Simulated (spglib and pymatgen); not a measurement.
Space group Fm-3m (No. 225); a = b = c = 8.241 Å, α = β = γ = 90.00°

```csv
atom,site,symmetry,x,y,z
Ba,8c,-43m,0.2500,0.2500,0.2500
Zn,4b,m-3m,0.5000,0.5000,0.5000
Mo,4a,m-3m,0.0000,0.0000,0.0000
O,24e,4m.m,0.0000,0.0000,0.2376
```

Q: Treat the ions as point charges Ba +2, Zn +2, Mo +6, O -2: what are the Madelung potentials and the lattice sum per formula unit?

A: Ewald energy -383.75 eV per Ba2ZnMoO6 (-37026 kJ/mol). Potentials: Ba (8c) -18.80 V, Zn (4b) -28.03 V, Mo (4a) -58.92 V, O (24e) 23.56 V (zero of potential: the cell average). This is the point-charge term alone, without repulsion, polarisation or covalency.

Coordinates from mp-1206097 of the Materials Project (computed, not measured). (spglib and pymatgen; tolerance 0.01 Å.)
